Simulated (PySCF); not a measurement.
Gas-phase reaction: (H2SiO)3 + 4 SiCl4 → 3 SiCl3OH + 2 SiCl2 + H3SiSiCl3

Method: PySCF energies plus ideal-gas RRHO corrections (1 bar). † marks an energy on the PBE0/def2-TZVP geometry and frequencies; other levels use their own. CCSD(T) freezes the core. 6-31G* has spherical d functions here. All species are closed-shell singlets. B3LYP is the form with VWN-RPA correlation. (H2SiO)3, SiCl3OH, H3SiSiCl3: computed as isolated molecules; such fragments, hydroxides, amides, oligomers or adducts are transient or little studied in the gas. CCSD(T) isn't extrapolated to the basis-set limit. The harmonic model lacks anharmonicity and excited electronic states, which grow with temperature; levels with a mode under 35 cm⁻¹ are left out. Internal rotation in SiCl3OH, H3SiSiCl3 is treated as a harmonic vibration of one conformer, which makes the entropy rough. Soft modes under 120 cm⁻¹ make the harmonic entropy rough for (H2SiO)3.

```
level               ΔE electronic, kJ  ΔH°(298 K), kJ  ΔS°(298 K), J/K  ΔG°(800 K), kJ
------------------  -----------------  --------------  ---------------  --------------
B3LYP/6-31G*                      489             490              312             237
CCSD(T)/def2-SVP†                 530             533              318             276
HF/6-31G*                         570             570              319             311
PBE0/def2-TZVP                    530             533              318             275
ωB97M-V/def2-TZVP†                554             557              318             299
```
ΔH° is lowest at B3LYP/6-31G* and highest at HF/6-31G*. No reference value is set beside these.
